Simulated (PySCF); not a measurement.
Gas-phase reaction: 4 InCl + 2 CH2Cl2 + 2 CH4 = 4 InHCl2 + C4H8 (isobutene)

Computed with PySCF and rigid-rotor harmonic-oscillator thermochemistry at 1 bar. † marks an energy on the PBE0/def2-TZVP geometry and frequencies; other levels use their own. MP2 freezes the core. All species are closed-shell singlets. In: scalar-relativistic def2 core potential, no spin-orbit coupling. InHCl2: computed as isolated molecules; such fragments, hydroxides, amides, oligomers or adducts are transient or little studied in the gas. MP2 isn't extrapolated to the basis-set limit; its ΔH°(298 K) is -285.7 kJ in def2-SVP and -159.6 kJ in def2-TZVPP. The harmonic model lacks anharmonicity and excited electronic states, which grow with temperature; levels with a mode under 35 cm⁻¹ are left out. Internal rotation in C4H8 (isobutene) is treated as a harmonic vibration of one conformer, which makes the entropy rough. Soft modes under 120 cm⁻¹ make the harmonic entropy rough for InHCl2.

ΔH° and ΔS° at 298 K: MP2/def2-SVP† -286 kJ, -362 J/K; PBE/def2-SVP -120 kJ, -358 J/K; PBE/def2-TZVP† -93 kJ, -362 J/K.

Question: With the heat capacities included, give log10 K (1 bar) at 500, 600, 1000, 1200, 1800 K from MP2/def2-SVP†, PBE/def2-SVP, PBE/def2-TZVP†.

Answer: 
| T (K) | MP2/def2-SVP† | PBE/def2-SVP | PBE/def2-TZVP† |
|---|---|---|---|
| 500 | 11.2 | -5.9 | -8.9 |
| 600 | 6.4 | -7.8 | -10.4 |
| 1000 | -2.8 | -11.2 | -12.9 |
| 1200 | -4.9 | -12.0 | -13.3 |
| 1800 | -8.3 | -12.9 | -13.9 |
